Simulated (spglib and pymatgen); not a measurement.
```
CELL_PARAMETERS angstrom
      7.07234     0.00000     0.00000
      0.00000    14.36783     0.00000
      0.00000     0.00000     7.30591
ATOMIC_POSITIONS crystal
  Nd 0.25856 0.08344 0.97069
  Nd 0.74144 0.91656 0.02931
  Nd 0.24144 0.91656 0.47069
  Nd 0.75856 0.08344 0.52931
  Nd 0.75856 0.41656 0.02931
  Nd 0.24144 0.58344 0.97069
  Nd 0.74144 0.58344 0.52931
  Nd 0.25856 0.41656 0.47069
  S  0.99880 0.47666 0.74118
  S  0.00120 0.52334 0.25882
  S  0.50120 0.52334 0.24118
  S  0.49880 0.47666 0.75882
  S  0.49880 0.02334 0.25882
  S  0.50120 0.97666 0.74118
  S  0.00120 0.97666 0.75882
  S  0.99880 0.02334 0.24118
  I  0.17416 0.20186 0.59881
  I  0.82584 0.79814 0.40119
  I  0.32584 0.79814 0.09881
  I  0.67416 0.20186 0.90119
  I  0.67416 0.29814 0.40119
  I  0.32584 0.70186 0.59881
  I  0.82584 0.70186 0.90119
  I  0.17416 0.29814 0.09881
```

Q: Compute the reciprocal basis b1, b2, b3 (a_i·b_j = 2π δ_ij).

A: rows in 1/Å:
```
0.8884  0.0000  0.0000
0.0000  0.4373  0.0000
0.0000  0.0000  0.8600
```

Zone volume 0.3341 Å⁻³.

Q: How many irreducible k-points remain of a Γ-centred 5×3×5 mesh, with time reversal?

A: 18 of 75.

Structure: Materials Project mp-1209894, relaxed with DFT. By spglib and pymatgen, symprec 0.01 Å.
